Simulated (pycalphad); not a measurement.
CALPHAD calculation (pycalphad, COST 507 light-alloy database (1999)), 1 atm. The data set is of 1999 and partly superseded. Phase fractions are per mole of atoms.

Question: Give the equilibrium state of Cu-19.75Cr (at.%) at 1100 K.

Answer: 
```
T = 1100.00 K, P = 101325 Pa, N = 1 mol of atoms
G = -50909 J/mol, H = 21987 J/mol, S = 66.27 J/(mol K)  (SER reference)
chemical potentials (J/mol): Cu -52989, Cr -42459
phase             fraction      x(Cu)      x(Cr)
FCC_A1              0.8034     0.9989     0.0011
BCC_A2              0.1966   2.38e-10     1.0000
```

Question: Give the equilibrium state of Cu-19.75Cr (at.%) at 1400 K.

Answer: liquid, fraction 0.822, with 2.4 Cr at.%; bcc, fraction 0.178, with >99.99 Cr at.%.

FCC_A1 is fcc; BCC_A2 is bcc.
